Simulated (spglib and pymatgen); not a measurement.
# TiGaNi₆ in P4/mmm

Space group P4/mmm (No. 123); a = b = 3.565 Å, c = 7.046 Å, α = β = γ = 90.00°

| atom | site | symmetry | x | y | z |
|---|---|---|---|---|---|
| Ti | 1b | 4/mmm | 0.0000 | 0.0000 | 0.5000 |
| Ga | 1a | 4/mmm | 0.0000 | 0.0000 | 0.0000 |
| Ni | 1c | 4/mmm | 0.5000 | 0.5000 | 0.0000 |
| Ni | 1d | 4/mmm | 0.5000 | 0.5000 | 0.5000 |
| Ni | 4i | 2mm. | 0.0000 | 0.5000 | 0.2481 |

Q: Describe the stacking of atomic layers parallel to (100) and the surface mesh of an ideal cut.

A: Surface mesh 3.565 Å × 7.046 Å, angle 90.0°, area 25.12 Å². The stacking repeats (up to a lateral shift) every 3.565 Å. Layers (atoms within 0.1 Å grouped), per mesh:

```
layer  height (Å)      atoms  gap to next (Å)
-----  ----------  ---------  ---------------
1            0.00        Ni4             1.78
2            1.78  Ga Ni2 Ti             1.78
```

Coordinates from mp-1216876 of the Materials Project (computed, not measured). By spglib and pymatgen, symprec 0.01 Å.
